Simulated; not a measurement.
## Decaying states in the gap of SnNCl

Wanted: the relaxed cell of SnNCl, its band edges and its decay constants. It is built by putting Cl for Br, Sn for Hf in the HfBrN structure of space group R-3m, with the volume rescaled by atomic radii. The parent structure comes from the Materials Project.

Calculated with an electronic-structure code; LDA DFT, plane waves, PAW files, in the first sound run; inputs show where later runs differ.

Report form: the programs' logs are mostly left out.

The structure was built from a prototype and need not be the compound's stable phase.

**1. The starting structure**

Symmetry: R-3m, No. 166, trigonal system. Conventional cell: a = 3.251 Å, b = 3.251 Å, c = 27.239 Å, α = 90.00°, β = 90.00°, γ = 120.00°. Nearest to Sn lie 4 N at 1.92 to 1.93 Å and 3 Cl at 2.59 Å. Nearest to Cl lie 3 Sn at 2.59 Å. Nearest to N lie 4 Sn at 1.92 to 1.93 Å. It derives from HfBrN. Cl for Br, Sn for Hf in the HfBrN structure of space group R-3m. Farther neighbours and most contacts between anions are not listed.

**2. Cell and atoms at rest**

The substituted atoms don't fit the parent's cell, so cell and atoms relax together. A small smearing keeps the run stable in case the gap closes on the way.

File input.yaml:

```yaml
crystal:
  lattice:
    - [1.6256961795, 0.9385961268, 9.0797211234]
    - [-1.6256961795, 0.9385961268, 9.0797211234]
    - [0.0, -1.8771922537, 9.0797211234]
  atoms:
    - { symbol: Sn, position: [0.20923088, 0.20923088, 0.20923088] }
    - { symbol: Sn, position: [0.79076912, 0.79076912, 0.79076912] }
    - { symbol: Cl, position: [0.39200148, 0.39200148, 0.39200148] }
    - { symbol: Cl, position: [0.60799852, 0.60799852, 0.60799852] }
    - { symbol: "N", position: [0.13823176, 0.13823176, 0.13823176] }
    - { symbol: "N", position: [0.86176824, 0.86176824, 0.86176824] }
kpoints:
  mp_grid: { grid: [8, 8, 8] }
scf:
  occupations: { method: gaussian, width: 0.03 }
hamiltonian:
  xc: lda
output:
  forces: true
  stress: true
relax:
  f_tol: 0.02
  max_steps: 60
  cell: {}
```

The run is started by

```bash
$ dft run input.yaml --threads 2 --pin off --max-ram 4096MiB --backend cpu --events-out ev --progress --plain --runs-dir out
```

It took 43 s on 2 threads of Arm Neoverse V2, shared host; peak memory 0.46 GiB; 84 s of CPU time.

The steps of the relaxation:

```tsv
step	energy less that of the first step (eV)	largest force component (eV/Å)	pressure (GPa)	volume (Å³)
1	0.0000	7.2159	59.91	83.13
2	-3.6725	2.3493	15.34	95.03
3	-4.1618	0.9343	5.19	97.86
4	-4.2693	0.2511	-1.47	101.29
5	-4.2823	0.1316	-0.33	99.95
6	-4.2861	0.0463	0.24	99.25
7	-4.2859	0.0080	0.03	99.47
8	-4.2859	0.0006	0.00	99.45
9*	-4.3586	0.0137	0.65	99.45
10	-4.3587	0.0074	0.05	100.56
11	-4.3584	0.0007	0.00	100.72
12*	-4.3613	0.0008	0.02	100.72
```

Relaxation steps marked * repeat the geometry before them on a plane-wave basis chosen anew for their cell, so energy and pressure can jump there.

The run keeps the 12 symmetry operations that it works with, so distortions that break them were not tested.

```tsv
conventional cell, symmetrised	before	after	change
a (Å)	3.251	3.495	+7.5 %
b (Å)	3.251	3.495	+7.5 %
c (Å)	27.239	28.558	+4.8 %
volume (Å³/atom)	13.85	16.79	+21.2 %
```

The atoms that moved most (Å, as changes of fractional coordinates times the final cell):

```tsv
atom	dx	dy	dz	length
Cl3	0.000	0.000	-0.241	0.241
Cl4	0.000	0.000	0.241	0.241
Sn1	0.000	0.000	0.230	0.230
Sn2	0.000	0.000	-0.230	0.230
N5	0.000	0.000	-0.106	0.106
N6	0.000	0.000	0.106	0.106
```

Final coordinates:

```cif
data_structure
_symmetry_space_group_name_H-M 'P 1'
_symmetry_Int_Tables_number 1
_cell_length_a 9.7309
_cell_length_b 9.7309
_cell_length_c 9.7309
_cell_angle_alpha 20.693
_cell_angle_beta 20.693
_cell_angle_gamma 20.693
_cell_volume 100.72
loop_
_atom_site_label
_atom_site_type_symbol
_atom_site_fract_x
_atom_site_fract_y
_atom_site_fract_z
_atom_site_occupancy
Sn1 Sn 0.21729 0.21729 0.21729 1
Sn2 Sn 0.78271 0.78271 0.78271 1
Cl3 Cl 0.38355 0.38355 0.38355 1
Cl4 Cl 0.61645 0.61645 0.61645 1
N5 N 0.13451 0.13451 0.13451 1
N6 N 0.86549 0.86549 0.86549 1
```

Numbers from this step:

```yaml
free_energy: -14596.2993 eV
fermi_energy: 8.259 eV
pressure: 0.02039 GPa
```

The largest force component on a free atom ends at 8.4e-4 eV/Å.

**3. The bulk crystal and its band edges**

The energy window and the wavevectors of the next steps follow from the band edges, so these are searched first, off the mesh as well.

File input.yaml:

```yaml
crystal:
  lattice:
    - [1.7476942125, 1.009031724, 9.5193152594]
    - [-1.7476942125, 1.009031724, 9.5193152594]
    - [0.0, -2.0180634481, 9.5193152594]
  atoms:
    - { symbol: Sn, position: [0.2172890377, 0.2172890377, 0.2172890377] }
    - { symbol: Sn, position: [0.7827109623, 0.7827109623, 0.7827109623] }
    - { symbol: Cl, position: [0.3835525166, 0.3835525166, 0.3835525166] }
    - { symbol: Cl, position: [0.6164474834, 0.6164474834, 0.6164474834] }
    - { symbol: "N", position: [0.134512852, 0.134512852, 0.134512852] }
    - { symbol: "N", position: [0.865487148, 0.865487148, 0.865487148] }
kpoints:
  mp_grid: { grid: [8, 8, 8] }
  band_path: { path: [VBM, CBM], npoints: 30 }
scf:
  occupations: { method: fixed }
hamiltonian:
  xc: lda
output:
  eigenvalues: true
  write_potential: true
  write_density: true
  volumetric_format: npy
  elf: true
```

Run time: 12 s. Hardware: 2 threads; peak memory 0.44 GiB.

This step gave:

```
Fermi energy        : 7.671 eV
gap on the k-mesh   : 1.174 eV
gap on path         : 1.165 eV, by band count; negative where bands overlap
direct gap on path  : 1.551 eV
edge places on path : 0, 0.5243 1/A along the path
```

Electronic bands along the path, in eV, zero at the Fermi level (highest filled level under fixed occupations); v1 is the highest filled band, c1 the lowest empty one:

```tsv
point	v4	v3	v2	v1	c1	c2	c3	c4
VBM	-1.39	-0.94	-0.51	0.01	3.13	3.27	4.93	5.83
halfway	-0.94	-0.85	-0.65	-0.13	2.10	3.37	5.08	5.33
CBM	-0.94	-0.82	-0.82	-0.38	1.17	3.23	4.77	6.05
```

ELF in the ac plane of the cell as run, not the conventional one, at fractional y = 0.135, with atoms of N within 0.2 Å of it. It is the smooth field of the valence electrons, not physical close to the nuclei.

Ten even steps from '0' (0.01) to '9' (0.87), each cell a mean:
```
000015889841233321111100000
000001478873124442112211000
001111025775213565311222100
001233212455411467631122210
000245531134421147763112221
000036775312222125777411121
100004788742222112577741111
100001489986322211247775211
100000158999732222114676421
110000015899974222211356642
211000001589998522221124543
222110000158999852222211233
222211111004899985222332112
221222111100489998522355421
221112211110037999842246763
522100121111002699974125888
873210012111100258986313688
888421001211100014787521378
867952100121100000367641037
774696210012110000014542003
377359622101211000001232100
037735962211221100000011100
002685796222222110000000000
000268788522222211110000000
```
Columns run along a (9.7 Å), rows up along c (9.7 Å). Atoms in or near the plane, at fractional coordinates: N at (0.13, 0.13).

Electrostatic potential energy in the ac plane of the cell as run, not the conventional one, at fractional y = 0.135, with atoms of N within 0.2 Å of it. With pseudopotentials it is smooth inside the atoms' cores, unlike the true potential.

Ten even steps from '0' (-17 eV) to '9' (15 eV), each cell a mean:
```
999998511688644578999999999
999999875578876667899999999
999999988778888777889999999
999999998777888877789999999
999999998877778887778999999
999999888887667888777889999
999999988888755678887788999
999999987778765567888778889
899999998656776546788877778
789999999854577654678887766
568899999984247765567888754
235789999997423677556788864
222368999999852367766678875
424335899999985347877777887
733773478999998655788777788
873599437899999976788887656
376369953689999998778888741
015636996368999999988899871
000463599636899999999999986
600036449963689999999999998
860002743784368999999999999
996100275345237899999999999
999720037632224789999999999
999973004875223688999999999
```
Columns run along a (9.7 Å; values clipped at the 3rd and 97th percentile), rows up along c (9.7 Å). Atoms in or near the plane, at fractional coordinates: N at (0.13, 0.13).

Valence density in the ac plane of the cell as run, not the conventional one, at fractional y = 0.135, with atoms of N within 0.2 Å of it. It is the smooth field of the valence electrons, not physical close to the nuclei.

Ten steps, logarithmic in the rise over the least value, from '0' (0.01 × 1e0 e/Å³) to '9' (9.90 × 1e0 e/Å³), each cell a mean:
```
000013466432234321111000000
000001245542223332111100000
000011123443222333211110000
000011112233221234321111000
000011211223321123432111100
000001222222332112343211110
000001233322222211234321111
100000123433222321123443211
110000013444322332112343321
111000001345432233211233332
321100000134554322322122333
443111000013455432232211234
455421100001345543223322223
356652111000134544222333222
246886311100012444322233432
334799742110001234432123454
543479974211000013332212356
665347998521100001222211246
677534799852110000112211124
467764479974211000001111112
246776446886421100000011001
024677643577532110000000000
001467753345543111000000000
000135765323444211100000000
```
Columns run along a (9.7 Å), rows up along c (9.7 Å). Atoms in or near the plane, at fractional coordinates: N at (0.13, 0.13).

The searched edges give 1.16 eV, against 1.17 eV on the mesh.

**4. Decaying states in the gap, plane (001)**

This step: LDA DFT, plane waves, PAW files; complex bands by layer matching along the plane's normal.

The same crystal is laid in a cell whose first two vectors span the (001) plane (indices of the standard conventional cell, whose axes can be ordered otherwise than in the bulk input). At fixed energy and wavevector in the plane the solver finds all kz, real and complex. A few wavevectors are listed, (0, 0), (-0.1458, 0.1458) and (0.5, 0) in units of the plane's reciprocal vectors; the slowest state needn't be among them.

File input.yaml:

```yaml
crystal:
  lattice:
    - [3.495388425, 0.0, 0.0]
    - [1.747694212, 3.027095172, 0.0]
    - [1.747694212, 1.009031724, 9.519315259]
  atoms:
    - { symbol: Sn, position: [0.7827109623, 0.7827109623, 0.6518671131] }
    - { symbol: Sn, position: [0.2172890377, 0.2172890377, 0.3481328869] }
    - { symbol: Cl, position: [0.6164474834, 0.6164474834, 0.1506575498] }
    - { symbol: Cl, position: [0.3835525166, 0.3835525166, 0.8493424502] }
    - { symbol: "N", position: [0.865487148, 0.865487148, 0.403538556] }
    - { symbol: "N", position: [0.134512852, 0.134512852, 0.596461444] }
kpoints:
  mp_grid: { grid: [8, 8, 8] }
scf:
  occupations: { method: fixed }
hamiltonian:
  xc: lda
output:
  eigenvalues: true
  transmission:
    leads: [[0, 0]]
    kpoints: [[0.0, 0.0], [-0.1458, 0.1458], [0.5, 0.0]]
    e_range: [-1.0, 2.16]
    de: 0.05
```

Run time: 10 s. Hardware: 2 threads; peak memory 0.43 GiB.

Numbers from this step:

```
level to which the leads are filled                       : 0.5872 eV from the Fermi level
decay constant at the filling level, zone centre          : 0.1284 Å⁻¹
decay constant at the filling level, slowest listed point : 0.1284 Å⁻¹
```

K parallel (0, 0); values up to 1.5 1/Å, a degenerate pair printed once or twice; energies at which all values exceed this have no row. The Im kz of the slowest decaying states by energy, zero at the highest filled level on the SCF mesh:

```tsv
energy (eV)	decay 1 (Å⁻¹)	decay 2 (Å⁻¹)	decay 3 (Å⁻¹)	decay 4 (Å⁻¹)
-1.00	0.330	0.716	1.02	-
-0.85	0.239	0.807	1.02	-
-0.75	0.399	0.857	1.02	-
-0.60	0.602	0.882	1.02	-
-0.50	0.686	0.883	1.02	-
-0.35	0.0366	0.829	1.01	-
-0.25	0.0753	0.851	1.01	-
-0.10	0.104	0.877	1.01	-
0.00	0.116	0.891	1.00	-
0.15	0.127	0.908	0.998	-
0.25	0.131	0.917	0.994	-
0.40	0.133	0.929	0.987	-
0.50	0.132	0.935	0.983	-
0.65	0.126	0.943	0.975	-
0.75	0.119	0.947	0.970	-
0.90	0.102	0.952	0.961	-
1.00	0.0845	0.954	0.954	-
1.15	0.0333	0.944	0.957	-
1.25	0.937	0.958	-	-
1.40	0.925	0.960	-	-
1.50	0.917	0.960	-	-
1.65	0.903	0.959	-	-
1.75	0.894	0.959	1.49	-
1.90	0.878	0.957	1.47	-
2.00	0.0306	0.867	0.956	1.46
2.15	0.0891	0.849	0.953	1.44
```

K parallel (0, 0). Re kz of states that move upwards against energy, zero at the highest filled level on the SCF mesh:

```tsv
energy (eV)	channel 1 (Å⁻¹)	channel 2 = channel 3 (Å⁻¹)
-1.00	-0.223	-
-0.85	-0.183	-
-0.70	-0.143	-
-0.55	-0.0985	-
-0.40	-0.0333	-
-0.25	-	-
-0.10	-	-
0.00	-	-
0.05	-	-
0.20	-	-
0.35	-	-
0.50	-	-
0.65	-	-
0.80	-	-
0.95	-	-
1.10	-	-
1.25	0.0616	-
1.40	0.113	-
1.55	0.154	-
1.70	0.196	-
1.85	0.243	-
2.00	-	-
2.15	-	-
```

K parallel (-0.1458, 0.1458); values up to 1.5 1/Å, a degenerate pair printed once or twice; energies at which all values exceed this have no row. Table of Im kz of the slowest decaying states by energy, zero at the highest filled level on the SCF mesh:

```tsv
energy (eV)	decay 1 (Å⁻¹)	decay 2 (Å⁻¹)	decay 3 (Å⁻¹)	decay 4 (Å⁻¹)
-1.000	0.200	1.28	-	-
-0.800	0.120	0.214	0.252	1.26
-0.600	0.143	0.179	0.271	1.24
-0.400	0.205	0.256	1.22	-
-0.200	0.183	0.298	1.20	-
0.000	0.355	1.18	1.48	-
0.200	0.252	0.397	1.16	1.44
0.400	0.327	0.430	1.14	1.40
0.600	0.375	0.457	1.12	1.37
0.800	0.409	0.481	1.09	1.33
1.000	0.435	0.502	1.07	1.29
1.200	0.453	0.520	1.05	1.25
1.400	0.466	0.536	1.03	1.21
1.600	0.474	0.550	1.01	1.18
1.800	0.478	0.560	0.983	1.14
2.000	0.479	0.568	0.958	1.10
```

K parallel (0.5, 0); values up to 1.5 1/Å, a degenerate pair printed once or twice; energies at which all values exceed this have no row. Im kz of the slowest decaying states against energy, zero at the highest filled level on the SCF mesh:

```tsv
energy (eV)	decay 1 (Å⁻¹)	decay 2 (Å⁻¹)	decay 3 (Å⁻¹)	decay 4 (Å⁻¹)
-1.00	0.0283	0.0905	1.02	-
-0.85	0.0853	1.01	-	-
-0.75	0.0671	0.0739	0.995	-
-0.60	0.0736	0.234	0.977	-
-0.50	0.123	0.291	0.965	-
-0.35	0.162	0.355	0.947	-
-0.25	0.0305	0.178	0.388	0.935
-0.10	0.176	0.431	0.917	-
0.00	0.201	0.455	0.905	-
0.15	0.228	0.487	0.887	-
0.25	0.242	0.506	0.874	-
0.40	0.259	0.532	0.856	-
0.50	0.268	0.548	0.844	-
0.65	0.279	0.569	0.825	-
0.75	0.284	0.582	0.813	-
0.90	0.289	0.599	0.794	-
1.00	0.290	0.610	0.782	-
1.15	0.270	0.309	0.625	0.763
1.25	0.253	0.320	0.635	0.751
1.40	0.224	0.332	0.648	0.734
1.50	0.198	0.338	0.656	0.722
1.65	0.136	0.344	0.667	0.706
1.75	0.0212	0.347	0.674	0.695
1.90	0.351	0.680	0.684	-
2.00	0.0493	0.352	0.671	0.690
2.15	0.142	0.353	0.658	0.698
```

At the listed wavevectors the last open channel is at +0.00 eV and the next at +1.20 eV on the grid. At +0.60 eV, the grid energy nearest the filling level (the middle of the gap on the SCF mesh), the slowest state at the listed wavevectors decays with κ = 0.128 Å⁻¹, its amplitude falling by e over 7.8 Å. Through 1 nm of this crystal that state's transmission falls by exp(−2 × 0.128 Å⁻¹ × 10 Å) = 0.077.

**5. Decay over the two-dimensional zone**

The listed points could miss the slowest state, so one energy near mid-gap is solved on a mesh of 16×16.

input.yaml, as its differences from that of step 4:

```diff
@@ -20,6 +20,2 @@
   eigenvalues: true
-  transmission:
-    leads: [[0, 0]]
-    kpoints: [[0.0, 0.0], [-0.1458, 0.1458], [0.5, 0.0]]
-    e_range: [-1.0, 2.16]
-    de: 0.05
+  transmission: { leads: [[0, 0]], kmesh: [16, 16], e_range: [0.58, 0.59], de: 0.05 }
```

Wall time 9.9 s (2 threads); peak memory 0.43 GiB.

This step gave:

```
least decay constant on the mesh : 0.1293 Å⁻¹
```

Slowest decay constant (1/Å; 0 where a channel is open) over k1 and k2. At 0.5800 eV from the Fermi level.

Ten even steps from '_' (0.129) to '@' (0.379):
```
**####%%%%####**++**########**++
####%%%%%%####****##%%@@%%##****
##%%%%%%%%######**##@@@@##**####
%%%%%%%%%%##%%##**##@@##**##%%##
##########@@@@##********##@@@@##
########%%@@@@**======**@@@@%%##
******######**==....==**######**
++++********==..__..==********++
****######**==....==**######****
####%%@@@@**======**@@@@%%######
####@@@@##********##@@@@########
%%##%%##**##@@##**##%%##%%%%%%%%
######**##@@@@##**######%%%%%%%%
##****##%%@@%%##****####%%%%%%##
**++**########**++**####%%%%####
++**####%%####**++**####%%####**
```
Columns: k1 (b1) from -0.5 to 0.438; rows upwards: k2 (b2) from -0.5 to 0.438.

The least value on the mesh is 0.129 Å⁻¹ at +0.58 eV. At that energy the listed points give about 0.129 Å⁻¹ by interpolation, so the mesh holds no clearly slower state.

**6. Decaying states in the gap, plane (101)**

The same for the (101) plane, at (0, 0) and (-0.1458, 0), to see how the decay depends on direction.

File input.yaml:

```yaml
crystal:
  lattice:
    - [3.495388425, 0.0, 0.0]
    - [1.747694212, 9.572643732, 0.0]
    - [1.747694212, -0.319079572, 3.010231454]
  atoms:
    - { symbol: Sn, position: [0.5654219246, 0.6518671131, 0.2172890377] }
    - { symbol: Sn, position: [0.4345780754, 0.3481328869, 0.7827109623] }
    - { symbol: Cl, position: [0.2328949668, 0.1506575498, 0.3835525166] }
    - { symbol: Cl, position: [0.7671050332, 0.8493424502, 0.6164474834] }
    - { symbol: "N", position: [0.730974296, 0.403538556, 0.134512852] }
    - { symbol: "N", position: [0.269025704, 0.596461444, 0.865487148] }
kpoints:
  mp_grid: { grid: [8, 8, 8] }
scf:
  occupations: { method: fixed }
hamiltonian:
  xc: lda
output:
  eigenvalues: true
  transmission:
    leads: [[0, 0]]
    kpoints: [[0.0, 0.0], [-0.1458, 0.0]]
    e_range: [-1.0, 2.16]
    de: 0.06
```

It took 54 s on 2 threads; peak memory 0.93 GiB; 1.8 min of CPU time.

This step gave:

```yaml
decay_constant_at_the_filling_level_zone_centre: 0.1390 Å⁻¹
decay_constant_at_the_filling_level_slowest_listed_point: 0.139 Å⁻¹
```

K parallel (0, 0); values up to 1.5 1/Å, a degenerate pair printed once or twice; energies at which all values exceed this have no row. The Im kz of the slowest decaying states by energy, zero at the highest filled level on the SCF mesh:

```tsv
energy (eV)	decay 1 (Å⁻¹)	decay 2 (Å⁻¹)	decay 3 (Å⁻¹)	decay 4 (Å⁻¹)
-1.00	0.0971	0.130	0.157	0.260
-0.82	0.0144	0.148	0.246	0.297
-0.70	0.0883	0.146	0.153	0.163
-0.52	0.129	0.177	0.238	0.330
-0.40	0.0676	0.119	0.251	0.303
-0.22	0.140	0.274	0.397	0.456
-0.04	0.0891	0.148	0.294	0.451
0.02	0.149	0.150	0.300	0.465
0.08	0.151	0.189	0.306	0.477
0.26	0.150	0.268	0.321	0.492
0.38	0.147	0.306	0.330	0.494
0.56	0.139	0.341	0.350	0.497
0.74	0.124	0.349	0.386	0.499
0.86	0.110	0.354	0.405	0.501
1.04	0.0759	0.360	0.431	0.502
1.16	0.0254	0.363	0.446	0.457
1.34	0.365	0.390	0.465	0.504
1.52	0.324	0.366	0.482	0.504
1.64	0.277	0.366	0.491	0.504
1.82	0.191	0.363	0.503	0.504
1.94	0.0996	0.361	0.502	0.510
2.12	0.354	0.501	0.519	0.583
```

K parallel (0, 0). The Re kz of states that move upwards by energy, zero at the highest filled level on the SCF mesh:

```tsv
energy (eV)	channel 1 (Å⁻¹)	channel 2 (Å⁻¹)	channel 3 (Å⁻¹)	channel 4 (Å⁻¹)	channel 5 (Å⁻¹)	channel 6 (Å⁻¹)
-1.00	-0.713	-0.113	-0.0334	-0.0296	-	-
-0.88	-0.947	-0.721	-0.445	0.0616	-	-
-0.76	-0.855	-0.474	0.167	0.224	-	-
-0.64	-1.02	-0.750	0.346	-	-	-
-0.52	-0.816	-	-	-	-	-
-0.40	-0.727	-	-	-	-	-
-0.28	-0.648	0.145	-	-	-	-
-0.10	-0.485	0.314	-	-	-	-
0.02	-	-	-	-	-	-
0.14	-	-	-	-	-	-
0.26	-	-	-	-	-	-
0.38	-	-	-	-	-	-
0.50	-	-	-	-	-	-
0.62	-	-	-	-	-	-
0.74	-	-	-	-	-	-
0.86	-	-	-	-	-	-
0.98	-	-	-	-	-	-
1.10	-	-	-	-	-	-
1.22	0.0468	-	-	-	-	-
1.40	0.109	-	-	-	-	-
1.52	0.139	-	-	-	-	-
1.64	0.167	-	-	-	-	-
1.76	0.193	-	-	-	-	-
1.88	0.219	-	-	-	-	-
2.00	-0.986	0.244	-	-	-	-
2.12	-0.870	0.270	-	-	-	-
```

K parallel (-0.1458, 0); values up to 1.5 1/Å, a degenerate pair printed once or twice; energies at which all values exceed this have no row. Im kz of the slowest decaying states against energy, zero at the highest filled level on the SCF mesh:

```tsv
energy (eV)	decay 1 (Å⁻¹)	decay 2 (Å⁻¹)	decay 3 (Å⁻¹)	decay 4 (Å⁻¹)
-1.00	0.0363	0.105	0.127	0.284
-0.88	0.0331	0.0491	0.163	0.167
-0.76	0.0351	0.0835	0.0896	0.105
-0.64	0.133	0.151	0.311	0.375
-0.52	0.166	0.180	0.195	0.303
-0.40	0.183	0.186	0.218	0.229
-0.28	0.051	0.161	0.184	0.316
-0.10	0.157	0.379	0.390	0.398
0.02	0.0718	0.100	0.213	0.400
0.14	0.222	0.230	0.239	0.415
0.26	0.255	0.285	0.304	0.426
0.38	0.265	0.331	0.355	0.435
0.50	0.271	0.368	0.394	0.441
0.62	0.274	0.399	0.425	0.446
0.74	0.275	0.426	0.449	0.450
0.86	0.273	0.450	0.451	0.461
0.98	0.269	0.453	0.461	0.470
1.10	0.264	0.453	0.460	0.480
1.22	0.256	0.453	0.459	0.479
1.40	0.239	0.453	0.456	0.474
1.52	0.225	0.452	0.454	0.468
1.64	0.207	0.450	0.451	0.459
1.76	0.184	0.445	0.448	0.449
1.88	0.154	0.425	0.446	0.446
2.00	0.111	0.396	0.442	0.444
2.12	0.359	0.439	0.441	0.504
```

At the listed wavevectors the last open channel is at -0.04 eV and the next at +1.22 eV on the grid. At +0.56 eV, the grid energy nearest the filling level (the middle of the gap on the SCF mesh), the slowest state at the listed wavevectors decays with κ = 0.139 Å⁻¹, its amplitude falling by e over 7.2 Å; the first such run, plane (001), gave 0.128 Å⁻¹.

(Continued in part 2 of 2.)

[Logs are printed without paths, hosts, clocks, repeated set-up lines and the standing remarks that a program may print on its own settings, such as how far it seeks lower states.]

[Hosts, paths, dates, database ids (printed as entryN), source tags and the programs' standing remarks are cut or masked in the printed files.]
